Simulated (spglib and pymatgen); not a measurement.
## Tm5Pt3 in P6₃/mcm

Space group P6₃/mcm (No. 193); a = 8.3078 Å, b = 8.3078 Å, c = 6.0429 Å, α = 90.00°, β = 90.00°, γ = 120.00°

| atom | site | symmetry | x | y | z |
|---|---|---|---|---|---|
| Tm | 4d | 3.2 | 0.3333 | 0.6667 | 0.0000 |
| Tm | 6g | m2m | 0.2478 | 0.2478 | 0.2500 |
| Pt | 6g | m2m | 0.6056 | 0.6056 | 0.2500 |

Describe the stacking of atomic layers parallel to (100) and the surface mesh of an ideal cut.

Surface mesh 6.043 Å × 8.308 Å, angle 90.0°, area 50.20 Å². The stacking repeats (up to a lateral shift) every 7.195 Å. Layers (atoms within 0.1 Å grouped), per mesh:

```
layer  height (Å)    atoms  gap to next (Å)
-----  ----------  -------  ---------------
1            0.00  Pt2 Tm2             1.78
2            1.78      Tm2             0.62
3            2.40      Tm2             0.44
4            2.84      Pt2             1.52
5            4.36      Pt2             0.44
6            4.80      Tm2             0.62
7            5.41      Tm2             1.78
```

The structure is the DFT-relaxed one (GGA, GGA+U or r2SCAN) of Materials Project entry mp-1105869. (spglib and pymatgen; tolerance 0.01 Å.)
